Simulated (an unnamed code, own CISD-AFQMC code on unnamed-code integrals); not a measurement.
CH4BN, SMILES `B[C]N` (excited triplet) (charge 0, multiplicity 3). This triplet is an excited state, 1.56 eV above the relaxed singlet at the level composite: frozen-core CCSD(T) with HF/cc-pVQZ and the correlation energy extrapolated as X^-3 from cc-pVTZ and cc-pVQZ, plus CCSDT(Q) minus CCSD(T) in cc-pVDZ // PBE0-D3(BJ)/def2-TZVP (unnamed code).

Z-matrix (Å, degrees):
```
C
N 1 1.3195
H 2 1.0063 1 121.79
H 2 1.0121 3 116.85 1 179.99
B 1 1.4798 2 140.05 3 -179.98
H 5 1.1943 1 121.53 2 -179.99
H 5 1.2068 6 120.78 1 -180.00
```
Charge 0, spin multiplicity 3.

Frozen-core energies in cc-pVDZ from the unnamed code at a geometry from PBE0-D3(BJ)/def2-TZVP; the HF reference has <S^2> = 2.01 and the T1 diagnostic is 0.022.

| level | energy (Ha) | difference from CCSDT(Q) (mHa) |
|---|---|---|
| HF | -119.24550 | 399.19 |
| MP2 | -119.59113 | 53.56 |
| CCSD | -119.63164 | 13.05 |
| CCSD(T) | -119.64269 | 2.00 |
| CCSDT | -119.64390 | 0.79 |
| phaseless AFQMC, CISD trial (own CISD-AFQMC code on the unnamed code integrals; ±0.33 mHa) | -119.64428 | 0.41 |
| CCSDT(Q) | -119.64469 | 0.00 |
